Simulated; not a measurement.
# λ, α²F and ρ(T) of YAlB in the AlB2 type, part 3 of 3

Aim: how strongly do electrons couple to phonons in YAlB in the AlB2 type, and what resistivity does that give?

DFT PBE, scalar-relativistic, plane waves, PAW.

So far, coupling constant λ: step 6 (coupling and resistivity: q 2×2×2, k 6×6×4, scattering 8×8×8) 0.384. Also log mean phonon energy ħω_log (meV): step 6 23.7. The relaxed cell has a = 3.776, c = 4.074 Å (conventional setting).

The structure was built from a prototype and need not be the compound's stable phase.

### 7. Coupling and resistivity: q 3×3×2, k 6×6×6, scattering 12×12×8

The next rung changes the q mesh, which sets the reach of the force constants and couplings; the k mesh of the density and its response; the scattering mesh, which samples the Fermi surface; the phonon self-energy between the q points, now taken in.

input.yaml

```yaml
crystal:
  lattice:
    - [3.7761900786, 0.0, 0.0]
    - [-1.8880950393, 3.2702765376, 0.0]
    - [0.0, 0.0, 4.0736497514]
  atoms:
    - { symbol: "Y", position: [0.0, 0.0, 0.0] }
    - { symbol: B, position: [0.3333333333, 0.6666666667, 0.5] }
    - { symbol: Al, position: [0.6666666667, 0.3333333333, 0.5] }
kpoints:
  mp_grid: { grid: [6, 6, 6] }
hamiltonian:
  xc: pbe
scf:
  occupations: { method: methfessel_paxton, width: 0.2 }
output:
  eigenvalues: true
phonons:
  method: dfpt
  qmesh: [3, 3, 2]
  temperatures: { t_max: 1000, t_step: 50 }
  qpath:
    path:
      - [[0.0, 0.0, 0.0], [0.5, 0.0, 0.0], [0.33333333, 0.33333333, 0.0], [0.0, 0.0, 0.0], [0.0, 0.0, 0.5], [0.5, 0.0, 0.5], [0.33333333, 0.33333333, 0.5], [0.0, 0.0, 0.5]]
      - [[0.5, 0.0, 0.5], [0.5, 0.0, 0.0]]
      - [[0.33333333, 0.33333333, 0.5], [0.33333333, 0.33333333, 0.0]]
    npoints: 10
  electrical_resistivity:
    mesh: [12, 12, 8]
    temperatures: [20.0, 50.0, 77.0, 100.0, 150.0, 200.0, 300.0, 400.0, 600.0, 800.0]
  superconductivity: { mesh: [12, 12, 8] }
```

Run with:

```
$ dft run input.yaml --threads 4 --pin off --max-ram 10240MiB --backend cpu --events-out ev --progress --plain --runs-dir out
```

Numbers of over 12 decimals in the logs are rounded to 6 here.

The program printed:

```text
[...]
Crystal: 3 atoms, lattice volume = 50.306 Å³
Basis set: ecut = 420 eV, 985 PW (Γ), exchange–correlation on 54×54×60 points (8 copies of the dense FFT grid, shifted against one another)
Bands: 13, of which v1, the nominal top of the filled ones, is band 9 counted from 1 (8 counted from 0)
Symmetry: 12 space group operations
k-points: 28 of 216 (time reversal used)
[...]
gaps at the Fermi level over the full bandwidth under μ* = 0.1, 0.407 K: 0.193 to 0.351 meV
[...]
not converged in the mesh (λ, the transition temperature): between neighbouring meshes, the two finest first, λ moves by 14.99 % and the anisotropic transition temperature over the full bandwidth at μ* = 0.13 by 67.34 %; converged means that the two finest part by at most 2.00 % and 5.00 %
  vibrations of 18 cells: unjudged by the run; compare a larger repeat
[...]
[key lines of the parts left out:]
SCF converged after 7 iterations
Free energy (F): -4543.272783 eV
Fermi energy:    9.494676 eV
```

It took 3.5 min on 4 threads of Arm Neoverse V1, shared host; peak memory 2.6 GiB.

This step gave:

```
zero point energy                                 : 0.1626 eV/cell
highest frequency, solved or plainly interpolated : 585 cm⁻¹
Debye temperature (second moment)                 : 617 K
resistivity at 300 K                              : 26.86 μΩ cm, mean of the axes
coupling constant λ                               : 0.4338
density of states at the Fermi level              : 0.5925 states/eV a spin and cell
log mean phonon energy ħω_log                     : 23.37 meV
transport coupling constant λ_tr                  : 0.4334, 0.4334, 0.5122 (xx, yy, zz)
Drude plasma energy                               : 4.548, 4.548, 3.963 eV (xx, yy, zz)
resistivity times mean free path                  : 13.65, 13.65, 17.73 × 10⁻¹⁶ Ω m² (xx, yy, zz)
second-moment phonon energy ħω₂                   : 30.29 meV
```

Resistivity, by row:

```csv
T (K),ρ_xx (μΩ cm),ρ_yy,ρ_zz,"ρ by Ziman's lowest order, mean","ρ by relaxation times, mean",within 2 % of the coarser mesh
20,0.007023,0.007023,0.009269,0.02089,0.008778,no
50,0.6709,0.6709,0.9607,1.08,0.7368,no
77,2.355,2.355,3.509,3.231,2.57,no
100,4.221,4.221,6.433,5.491,4.647,no
150,8.747,8.747,13.65,10.85,9.768,no
200,13.42,13.42,20.99,16.34,15.05,no
300,22.7,22.7,35.18,27.17,25.42,no
400,31.83,31.83,48.85,37.8,35.53,no
600,49.9,49.9,75.49,58.78,55.4,no
800,68.07,68.07,101.7,79.74,75.18,no
```

By its own test the run is not converged in the mesh. λ = 0.434 and 26.9 μΩ cm at 300 K, against 0.384 and 27.3 in the run with q 2×2×2, k 6×6×4, scattering 8×8×8 (+12.9 % and -1.6 %). The run's own test puts 41 % between its two finest meshes on the component of the resistivity at 300 K that moves most, more than that change. By the run's own test λ moves by 15 % between its two finest scattering meshes.

### 8. Electron–phonon run: scattering mesh 18×18×12

The next rung changes the scattering mesh, which samples the Fermi surface.

input.yaml, as its differences from that of step 7:

```diff
@@ -28,4 +28,4 @@
   electrical_resistivity:
-    mesh: [12, 12, 8]
+    mesh: [18, 18, 12]
     temperatures: [20.0, 50.0, 77.0, 100.0, 150.0, 200.0, 300.0, 400.0, 600.0, 800.0]
-  superconductivity: { mesh: [12, 12, 8] }
+  superconductivity: { mesh: [18, 18, 12] }
```

The program printed:

```text
[...]
Crystal: 3 atoms, lattice volume = 50.306 Å³
Basis set: ecut = 420 eV, 985 PW (Γ), exchange–correlation on 54×54×60 points (8 copies of the dense FFT grid, shifted against one another)
Bands: 13, of which v1, the nominal top of the filled ones, is band 9 counted from 1 (8 counted from 0)
Symmetry: 12 space group operations
k-points: 28 of 216 (time reversal used)
[...]
0.14      0.871         0.885         0.752         0.756         0.797         0.811          0.813
      0.16      0.488         0.496         0.423         0.425         0.458         0.465          0.467
      0.20      0.097         0.098    none_found    none_found         0.110         0.111          0.113
  none_found: no transition down to 0.1 K
[...]
vibrations of 18 cells: unjudged by the run; compare a larger repeat
[...]
[key lines of the parts left out:]
SCF converged after 7 iterations
Free energy (F): -4543.272783 eV
Fermi energy:    9.494676 eV
```

Wall time 4.1 min (4 threads); peak memory 2.6 GiB; 16 min of CPU time.

This step gave:

```yaml
resistivity_at_300_k: 25.43 μΩ cm, mean of the axes
coupling_constant_lambda: 0.4505
density_of_states_at_the_fermi_level: 0.6124 states/eV a spin and cell
log_mean_phonon_energy_omega_log: 23.36 meV
transport_coupling_constant_lambda_tr: 0.4431, 0.4431, 0.5555 (xx, yy, zz)
drude_plasma_energy: 4.589, 4.589, 4.465 eV (xx, yy, zz)
resistivity_times_mean_free_path: 13.45, 13.45, 14.49 × 10⁻¹⁶ Ω m² (xx, yy, zz)
second_moment_phonon_energy_omega: 30.30 meV
```

The Eliashberg function α²F has structure finer than the step of the table below, so its rows give means over 2 meV, whole bins alone (the curve runs from 0.283 to 72.2 meV). Peaks (meV: height): α²F 13.3: 0.213, 16.1: 0.289, 19.0: 0.340, 21.2: 0.149, 29.7: 0.267, 34.3: 0.591, 70.5: 0.318; α²F tr 13.3: 0.230, 16.1: 0.330, 17.8: 0.319, 19.0: 0.391, 29.7: 0.245, 33.7: 0.577, 70.5: 0.310.

The Eliashberg function α²F by phonon energy; means over each step:

```csv
phonon energy (meV),α²F,α²F tr
2,1.1e-5,0
4,4.3e-4,1.9e-4
6,0.00168,0.00141
8,0.00558,0.00747
10,0.0180,0.0267
12,0.0825,0.0978
14,0.164,0.180
16,0.214,0.238
18,0.242,0.267
20,0.0943,0.0966
22,0.100,0.107
24,0.0776,0.0873
26,0.101,0.108
28,0.182,0.183
30,0.235,0.218
32,0.109,0.114
34,0.451,0.434
36,0.181,0.208
38,0.0469,0.0509
40,0.0191,0.0156
42,0.0171,0.0147
44,0.0274,0.0253
46,0.0322,0.0292
48,0.00225,0.00242
50,0,0
52,0,0
54,0,0
56,0,0
58,0,0
60,0,0
62,0.00717,0.00929
64,0.0461,0.0548
66,0.0933,0.103
68,0.132,0.135
70,0.206,0.205
```

By its own test the run is not converged in the mesh. λ = 0.451 and 25.4 μΩ cm at 300 K, against 0.434 and 26.9 in the run with q 3×3×2, k 6×6×6, scattering 12×12×8 (+3.8 % and -5.3 %). The run's own test puts 17 % between its two finest meshes on the component of the resistivity at 300 K that moves most, more than that change.

### 9. Coupling and resistivity: q 3×3×2, k 9×9×8, scattering 12×12×12

The next rung changes the k mesh of the density and its response; the scattering mesh, which samples the Fermi surface.

input.yaml, as its differences from that of step 8:

```diff
@@ -10,3 +10,3 @@
 kpoints:
-  mp_grid: { grid: [6, 6, 6] }
+  mp_grid: { grid: [9, 9, 8] }
 hamiltonian:
@@ -28,4 +28,4 @@
   electrical_resistivity:
-    mesh: [18, 18, 12]
+    mesh: [12, 12, 12]
     temperatures: [20.0, 50.0, 77.0, 100.0, 150.0, 200.0, 300.0, 400.0, 600.0, 800.0]
-  superconductivity: { mesh: [18, 18, 12] }
+  superconductivity: { mesh: [12, 12, 12] }
```

The program printed:

```text
[...]
Crystal: 3 atoms, lattice volume = 50.306 Å³
Basis set: ecut = 420 eV, 985 PW (Γ), exchange–correlation on 54×54×60 points (8 copies of the dense FFT grid, shifted against one another)
Bands: 13, of which v1, the nominal top of the filled ones, is band 9 counted from 1 (8 counted from 0)
Symmetry: 12 space group operations
k-points: 60 of 648 (time reversal used)
[...]
0.14      0.869         0.884         0.751         0.743         0.803         0.783          0.786
      0.16      0.487         0.495         0.422         0.417         0.462         0.449          0.452
      0.20      0.097         0.098    none_found    none_found         0.112         0.107          0.109
  none_found: no transition down to 0.1 K
[...]
vibrations of 18 cells: unjudged by the run; compare a larger repeat
[...]
[key lines of the parts left out:]
SCF converged after 8 iterations
Free energy (F): -4543.273760 eV
Fermi energy:    9.563997 eV
```

It took 4.9 min on 4 threads; peak memory 2.6 GiB; 19 min of CPU time.

Numbers from this step:

* zero point energy: 0.1624 eV/cell
* highest frequency, solved or plainly interpolated: 586.4 cm⁻¹
* Debye temperature (second moment): 618 K
* resistivity at 300 K: 25.7 μΩ cm, mean of the axes
* coupling constant λ: 0.4503
* density of states at the Fermi level: 0.6163 states/eV a spin and cell
* log mean phonon energy ħω_log: 23.38 meV
* transport coupling constant λ_tr: 0.446, 0.446, 0.5538 (xx, yy, zz)
* Drude plasma energy: 4.516, 4.516, 4.447 eV (xx, yy, zz)
* resistivity times mean free path: 13.97, 13.97, 14.32 × 10⁻¹⁶ Ω m² (xx, yy, zz)
* second-moment phonon energy ħω₂: 30.32 meV

Some states were left unconverged by the eigensolver. By its own test the run is not converged in the mesh. λ = 0.450 and 25.7 μΩ cm at 300 K, against 0.434 and 26.9 in the run with q 3×3×2, k 6×6×6, scattering 12×12×8 (+3.8 % and -4.3 %). The run's own test puts 53 % between its two finest meshes on the component of the resistivity at 300 K that moves most, more than that change. By the run's own test λ moves by 10 % between its two finest scattering meshes.

### 10. Cost and result by level

Times are for 4 threads of Arm Neoverse V1, shared host. Results by setting:

```csv
no.,run,"resistivity at 300 K (μΩ cm, mean of the axes)",coupling constant λ,log mean phonon energy ħω_log (meV),time,memory (GiB)
1,"q 2×2×2, k 6×6×4, scattering 8×8×8",27.31,0.3841,23.68,37 s,0.74
2,"q 3×3×2, k 6×6×6, scattering 12×12×8",26.86,0.4338,23.37,3.5 min,2.6
3,"q 3×3×2, k 6×6×6, scattering 18×18×12",25.43,0.4505,23.36,4.1 min,2.6
4,"q 3×3×2, k 9×9×8, scattering 12×12×12",25.7,0.4503,23.38,4.9 min,2.6
```

The runs together, line α²F. Eliashberg function α²F, α²F against phonon energy; read off at these points:

```csv
phonon energy (meV),"q 2×2×2, k 6×6×4, scattering 8×8×8","q 3×3×2, k 6×6×6, scattering 12×12×8","q 3×3×2, k 6×6×6, scattering 18×18×12","q 3×3×2, k 9×9×8, scattering 12×12×12"
2.50,0,8.1e-6,8.1e-6,8.1e-6
5.00,1.7e-4,5.5e-4,8.5e-4,7.0e-4
7.50,0.00169,0.00356,0.00387,0.00418
10.00,0.00724,0.0140,0.0169,0.0176
12.50,0.125,0.107,0.113,0.111
15.00,0.134,0.147,0.145,0.146
16.02,0.216,0.248,0.263,0.249
17.10,0.276,0.254,0.240,0.193
17.50,0.196,0.265,0.260,0.268
20.00,0.0395,0.0265,0.0356,0.0301
22.50,0.0242,0.0702,0.0826,0.0879
25.00,0.0666,0.0845,0.0808,0.0819
27.50,0.141,0.148,0.166,0.167
30.00,0.270,0.252,0.261,0.264
30.68,0.314,0.201,0.206,0.229
32.50,0.197,0.110,0.105,0.108
33.39,0.451,0.372,0.362,0.328
33.93,0.257,0.561,0.589,0.530
35.00,0.153,0.347,0.346,0.373
37.50,0.0394,0.0468,0.0516,0.0495
40.00,0.0173,0.0155,0.0163,0.0164
42.50,0.0169,0.0174,0.0180,0.0186
45.00,0.0461,0.0424,0.0433,0.0445
47.50,2.3e-5,0.00199,0.00369,0.00269
50.00,0,0,0,0
52.50,0,0,0,0
55.00,0,0,0,0
57.50,0,0,0,0
60.00,0,0,0,0
62.50,0,0.0103,0.0135,0.0126
65.00,0.0872,0.0652,0.0681,0.0707
67.50,0.126,0.137,0.142,0.143
68.68,0.591,0.104,0.117,0.113
```

### 11. Summary of results

| Property | Result |
| --- | --- |
| run | PBE, q 3×3×2, k 9×9×8, scattering 12×12×12 |
| coupling constant λ | 0.450 |
| log mean phonon energy ħω_log | 23.4 meV |
| states at the Fermi level | 0.616 states/eV/spin/cell |
| resistivity at 300 K | 23.5, 23.5, 30.2 μΩ cm (xx, yy, zz) |
| Drude plasma energy | 4.52, 4.52, 4.45 eV (xx, yy, zz) |
| resistivity times mean free path | 14.0, 14.0, 14.3 × 10⁻¹⁶ Ω m² (xx, yy, zz) |
| change between its two finest scattering meshes | λ 10 %, resistivity at 300 K 53 % |
| time of that run | 4.9 min |

On the last rung that gave a resistivity at the base settings (q 3×3×2, k 9×9×8, scattering 12×12×12), YAlB in the AlB2 type has λ = 0.45 and a phonon-limited resistivity of 25.7 μΩ cm at 300 K. Across the runs of step 10 the resistivity at 300 K runs from 25.4 μΩ cm, mean of the axes (q 3×3×2, k 6×6×6, scattering 18×18×12) to 27.3 μΩ cm, mean of the axes (q 2×2×2, k 6×6×4, scattering 8×8×8), while the wall time spans a factor of 8.0. The coupling is moderate (λ = 0.45), so phonons raise the electrons' mass at the Fermi surface by about 45 %. By the run's own test λ moves by 10 % between the two scattering meshes. Values of ρ(T) under 50 K rest on the softest modes, mostly interpolated ones, and are the least sure of the table. The high-temperature form ρ = 2π k_B T λ_tr/(ħ ε₀ ω_p²) gives 26.4 μΩ cm along x at 300 K, against 23.5 from the Boltzmann equation. Conduction is anisotropic: the resistivity differs by a factor of 1.3 between the axes. By their share in the modes' patterns, Y atoms take 44 % of λ. The three lowest branches give 46 % of λ. By the run's own test, which takes the component that moves most, the resistivity at 300 K moves by 53 % between its two finest scattering meshes, so it is not converged. In the run quoted no mode is imaginary at the wavevectors of the 3×3×2 mesh; wavevectors off that mesh are interpolated. Only scattering by harmonic phonons counts; impurities, grain boundaries and thermal expansion are left out. The phonon runs are not spin-polarised. The structure was built by hand as an ordered model, and its stability against other phases was not tested.

[Logs are printed without paths, hosts, clocks, repeated set-up lines and the standing remarks that a program may print on its own settings, such as how far it seeks lower states.]

[Hosts, paths, dates, database ids (printed as entryN), source tags and the programs' standing remarks are cut or masked in the printed files.]
